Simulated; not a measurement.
Band structure of TiO (P1, 2 atoms in the cell).

```xyz
2
Lattice="2.8102 0.0000 0.0000 -1.4051 2.4337 0.0000 0.0000 0.0000 2.8239" Properties=species:S:1:pos:R:3 pbc="T T T"
Ti     1.4151     0.8319    -0.0211
O     -0.0100    -0.0207     1.4330
```

Method of the run: PBEsol, PAW files made with PBE (plane waves).

Settings: kpoints.mp_grid.grid = 11 11 10; hamiltonian.xc = pbesol; hamiltonian.pseudopotentials = {kind: paw} (the program's default PAW files); scf.occupations.method = fermi_dirac; scf.occupations.width = 0.1 eV; kpoints.band_path.npoints = 8.

The starting cell comes from a database of computed structures (which also holds hypothetical and non-ambient phases and stackings), without a prior relaxation at this level. Its atoms were displaced at random from the sites of space group no. 187. Spin polarisation is off, so a magnetic state, if there is one, cannot be reached.

Levels in eV from the Fermi level, bands 6 to 12:
| point | 6 | 7 | 8 | 9 | 10 | 11 | 12 |
|---|---|---|---|---|---|---|---|
| Γ | -5.65 | -5.61 | -5.46 | -2.90 | 1.41 | 1.68 | 1.87 |
| M | -8.96 | -6.41 | -5.41 | -2.42 | 1.64 | 2.02 | 2.61 |
| K | -7.98 | -7.38 | -6.51 | -0.20 | 0.58 | 0.88 | 1.25 |
| A | -9.33 | -5.43 | -5.11 | 0.02 | 0.05 | 0.86 | 1.72 |
| L | -8.09 | -7.95 | -6.68 | -0.63 | 1.76 | 2.98 | 3.08 |
| H | -8.70 | -7.80 | -6.28 | -0.29 | 1.91 | 2.78 | 3.44 |

Bands cross the Fermi level along this path, so the cell is metallic at this level.

Keys are those of the program.
